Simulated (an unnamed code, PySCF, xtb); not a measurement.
Series formyl-X, proton added: substituent effects on one reactive site. Isolated molecules, 0 K electronic values unless said otherwise. One relaxed conformer stands for each flexible species; it need not be the lowest. The site is fixed along the series; a substituent can offer a better one. Strings in code marks are SMILES.

Quantity: proton affinity at 298 K, in kJ/mol. The restricted reference of `O=CC=O`, `[H]/[O+]=C\C=O`, `C=CC=O`, `C#CC=O` and `[H]/[O+]=C/[S@@](C)=O` is unstable towards unrestricted orbitals. Enthalpy corrections at 298 K come from GFN2-xTB frequencies (xtb).

Level 1: frozen-core MP2/cc-pVTZ // TPSSh-D3(BJ)/def2-TZVP (unnamed code)
Level 2: B3LYP/3-21G // TPSSh-D3(BJ)/def2-TZVP (PySCF)
Level 3: PBE/6-31G* // TPSSh-D3(BJ)/def2-TZVP (PySCF)
Level 4: HF/3-21G // TPSSh-D3(BJ)/def2-TZVP (PySCF)

```
species                                                                           level 1  level 2  level 3  level 4
--------------------------------------------------------------------------------  -------  -------  -------  -------
X = H, proton added: `C=[OH+]`                                                      717.4    718.0    711.7    740.3
X = methylthio, proton added: `[H]/[O+]=C/SC` (C–S–C–O torsion 0°)                  807.5    781.5    800.5    787.7
X = ethynyl, proton added: `C(#C)/C=[O+]\[H]`                                       760.4    780.5    781.6    784.7
X = vinyl, proton added: `[O+](/[H])=C\C=C` (C–C–C–O torsion 180°)                  804.7    818.5    817.3    832.8
X = germyl, proton added: `[H]/[O+]=[CH]\[GeH3]`                                    772.0    782.8    768.6    803.8
X = amino, proton added: `N/C=[O+]/[H]`                                             841.6    858.6    841.0    872.2
X = hydroxy, proton added: `[H]/[O+]=C\O` (H–O–C–O torsion 0°)                      731.0    735.4    731.9    744.8
X = cyclopropyl, proton added: `C1C(C1)/C=[O+]\[H]` (O–C–C–C torsion 149°)          827.8    845.6    841.4    852.6
X = formyl, proton added: `[H]/[O+]=C\C=O` (O–C–C–O torsion 180°)                   685.3    690.5    691.7    696.0
X = siloxy, proton added: `[H]/[O+]=C/O[SiH3]` (O–C–O–Si torsion 0°)                788.0    806.2    789.0    821.5
X = acetyl, proton added: `[H]/[O+]=C\C(C)=O` (O–C–C–O torsion 0°)                  750.2    750.9    761.4    731.6
X = methylsulfinyl, proton added: `[H]/[O+]=C/[S@@](C)=O` (O–S–C–O torsion 165°)    713.9    692.6    735.9    659.5
```
